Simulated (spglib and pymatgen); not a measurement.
The cell below is in an arbitrary setting: basis, origin, orientation and order of atoms are not standard.

```cif
data_Al4Ba3F4O16Sr9
_chemical_formula_sum 'Al4 Ba3 F4 O16 Sr9'
_space_group_name_H-M_alt 'P 1'
_space_group_IT_number 1
_cell_length_a 9.83204
_cell_length_b 6.95230
_cell_length_c 14.97147
_cell_angle_alpha 62.331
_cell_angle_beta 90.000
_cell_angle_gamma 45.000
loop_
_space_group_symop_operation_xyz
  'x, y, z'
loop_
_atom_site_label
_atom_site_type_symbol
_atom_site_fract_x
_atom_site_fract_y
_atom_site_fract_z
_atom_site_occupancy
Al1 Al 0.80174 0.97924 0.94553 1
Al2 Al 0.30174 0.97924 0.94553 1
Al3 Al 0.80174 0.97924 0.44553 1
Al4 Al 0.30174 0.97924 0.44553 1
Ba1 Ba 0.30174 0.47924 0.94553 1
Ba2 Ba 0.80174 0.47924 0.44553 1
Ba3 Ba 0.80174 0.47924 0.94553 1
F1 F 0.05144 0.97984 0.69523 1
F2 F 0.05504 0.97264 0.19883 1
F3 F 0.55204 0.97864 0.19583 1
F4 F 0.54844 0.98584 0.69223 1
O1 O 0.26814 0.76854 0.54843 1
O2 O 0.84024 0.18014 0.34263 1
O3 O 0.54374 0.77154 0.04923 1
O4 O 0.55744 0.18994 0.34263 1
O5 O 0.76324 0.05134 0.54843 1
O6 O 0.04344 0.49554 0.04923 1
O7 O 0.04604 0.49554 0.54843 1
O8 O 0.26714 0.77214 0.04923 1
O9 O 0.33534 0.90714 0.34263 1
O10 O 0.54114 0.77834 0.54843 1
O11 O 0.05974 0.46294 0.84183 1
O12 O 0.33634 0.91034 0.84183 1
O13 O 0.76744 0.04814 0.04923 1
O14 O 0.06234 0.46294 0.34263 1
O15 O 0.56004 0.18634 0.84183 1
O16 O 0.83604 0.18694 0.84183 1
Sr1 Sr 0.72244 0.13904 0.19603 1
Sr2 Sr 0.72024 0.14104 0.69503 1
Sr3 Sr 0.38224 0.81944 0.69503 1
Sr4 Sr 0.22124 0.47944 0.19603 1
Sr5 Sr 0.30174 0.47924 0.44553 1
Sr6 Sr 0.88104 0.48144 0.69503 1
Sr7 Sr 0.38204 0.81744 0.19603 1
Sr8 Sr 0.22144 0.47904 0.69503 1
Sr9 Sr 0.88324 0.47704 0.19603 1
```

Problem. Find the space group, the conventional cell and the occupied Wyckoff positions.

Solution. Tetragonal, point group 422, Pearson symbol tP36; the primitive cell holds 36 atoms. Sites, in one of the equivalent choices of origin:

Space group P422 (No. 89); a = b = 6.9523 Å, c = 11.2905 Å, α = β = γ = 90.00°

```
atom  site  symmetry       x       y       z
----  ----  --------  ------  ------  ------
Ba      1b       422  0.0000  0.0000  0.5000
Ba      1a       422  0.0000  0.0000  0.0000
Ba      1d       422  0.5000  0.5000  0.5000
Sr      8p         1  0.3310  0.1702  0.2495
Sr      1c       422  0.5000  0.5000  0.0000
Al      2e      222.  0.0000  0.5000  0.0000
Al      2f      222.  0.0000  0.5000  0.5000
O       8p         1  0.1414  0.3635  0.1029
O       8p         1  0.1383  0.3620  0.3963
F       2g       4..  0.0000  0.0000  0.2497
F       2h       4..  0.5000  0.5000  0.2467
```

Structure: Materials Project mp-1228149, relaxed with DFT. By spglib and pymatgen, symprec 0.01 Å.
